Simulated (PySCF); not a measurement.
Computed with PBE-D3(BJ)/def2-TZVP // PBE-D3(BJ)/def2-SVP (PySCF 2.14.0). Isolated molecules, 0 K electronic values unless said otherwise. One relaxed conformer stands for a flexible species; it need not be the lowest. 

Reference species: [Zr(N(CH3)2)2(Br)2] (neutral, multiplicity 1).

```
Property                                                         Value
------------------------------------------------------------  --------
LUMO                                                          -2.26 eV
mean distance from the central atom to its bonded neighbours   2.496 Å
```

Changed species: [Zr(N(CH3)2)3(Br)] (1 of 4 N(CH3)2 replaced by Br; the reference has 2 of 4 N(CH3)2 replaced by Br).

Give the shifts of the LUMO and mean distance from the central atom to its bonded neighbours.

the LUMO increases by 1.06 eV, to -1.20 eV; the mean distance from the central atom to its bonded neighbours hardly moves.
